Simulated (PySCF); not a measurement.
Gas-phase reaction: Al(CH3)2NH2 + 3 CH2 ⇌ AlH3.NH3 + C5H8 (cyclic)

Computed with PySCF and rigid-rotor harmonic-oscillator thermochemistry at 1 bar. † marks an energy on the PBE0/def2-TZVP geometry and frequencies; other levels use their own. CCSD(T) freezes the core. 6-31G* has spherical d functions here. Open shells (unrestricted): CH2 (multiplicity 3); the rest are closed-shell singlets. B3LYP is the form with VWN-RPA correlation. Adducts (AlH3.NH3) have no counterpoise correction, and HF, PBE, BLYP, B3LYP and PBE0 lack dispersion. Methyl groups turn as free rotors in Al(CH3)2NH2. Al(CH3)2NH2, AlH3.NH3: computed as isolated molecules; such fragments, hydroxides, amides, oligomers or adducts are transient or little studied in the gas. CCSD(T) isn't extrapolated to the basis-set limit. The harmonic model lacks anharmonicity and excited electronic states, which grow with temperature; levels with a mode under 35 cm⁻¹ are left out.

```
level              ΔE electronic, kJ  ΔH°(298 K), kJ  ΔS°(298 K), J/K  ΔG°(1400 K), kJ
-----------------  -----------------  --------------  ---------------  ---------------
B3LYP/def2-TZVP†               -1042            -991             -371             -453
CCSD(T)/def2-SVP†              -1078           -1027             -371             -490
HF/6-31G*                       -715            -657             -370             -116
M06-2X/def2-TZVP†              -1036            -985             -371             -448
PBE0/def2-SVP†                 -1105           -1054             -371             -517
r2SCAN/def2-TZVP†              -1003            -952             -371             -415
```
ΔH° is lowest at PBE0/def2-SVP† and highest at HF/6-31G*. No reference value is set beside these.
